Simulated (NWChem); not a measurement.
System meant: C₃H₄ClF; SMILES C/C(F)=C\Cl

Input file for NWChem:

```
start job
memory heap 200 mb stack 900 mb global 1100 mb
geometry units angstroms noautoz
  C     -1.422875     1.035822     0.000000
  C      0.046481     0.857251     0.000000
  F      0.725513     2.010645     0.000000
  C      0.759666    -0.272560     0.000000
  Cl     0.049839    -1.841226     0.000000
  H     -1.733602     1.609553     0.887607
  H     -1.933888     0.066197     0.000000
  H     -1.733602     1.609553    -0.887607
  H      1.850360    -0.248299     0.000000
end
basis spherical
  * library def2-svp
end
dft
  odft
  mult 2
  xc b3lyp
  iterations 150
  mulliken
end
task dft energy
```

End of the output:

```
                                 NWChem DFT Module
                                 -----------------

 Summary of "ao basis" -> "ao basis" (spherical)
 ------------------------------------------------------------------------------
       Tag                 Description            Shells   Functions and Types
 ---------------- ------------------------------  ------  ---------------------
 C                          def2-svp                 6       14   3s2p1d
 F                          def2-svp                 6       14   3s2p1d
 Cl                         def2-svp                 8       18   4s3p1d
 H                          def2-svp                 3        5   2s1p

 Summary of "ao basis" -> "ao basis" (spherical)
 ------------------------------------------------------------------------------
       Tag                 Description            Shells   Functions and Types
 ---------------- ------------------------------  ------  ---------------------
 C                          def2-svp                 6       14   3s2p1d
 F                          def2-svp                 6       14   3s2p1d
 Cl                         def2-svp                 8       18   4s3p1d
 H                          def2-svp                 3        5   2s1p

      Symmetry analysis of basis
      --------------------------

        a'         66
        a"         28

  number of electrons :                   48
  multiplicity        :                    2
 ------------------------------------------------------------------------
  no. of electrons and multiplicity not compatible                  48
 ------------------------------------------------------------------------
 ------------------------------------------------------------------------
  current input line :
    24: task dft energy
 ------------------------------------------------------------------------
 ------------------------------------------------------------------------
 There is an error in the input file
 ------------------------------------------------------------------------
 For more information see the NWChem manual at https://nwchemgit.github.io

0: no. of electrons and multiplicity not compatible:Received an Error in Communication
```

Question: Find the fault in this run and fix the input.

Answer: The program refused the input. Cause: the multiplicity doesn't fit the number of electrons (an even count wants an odd multiplicity, and the reverse). This input runs:
```
start job
memory heap 200 mb stack 900 mb global 1100 mb
geometry units angstroms noautoz
  C     -1.422875     1.035822     0.000000
  C      0.046481     0.857251     0.000000
  F      0.725513     2.010645     0.000000
  C      0.759666    -0.272560     0.000000
  Cl     0.049839    -1.841226     0.000000
  H     -1.733602     1.609553     0.887607
  H     -1.933888     0.066197     0.000000
  H     -1.733602     1.609553    -0.887607
  H      1.850360    -0.248299     0.000000
end
basis spherical
  * library def2-svp
end
dft
  xc b3lyp
  iterations 150
  mulliken
end
task dft energy
```
It converges to -676.44913 Ha (B3LYP/def2-SVP).
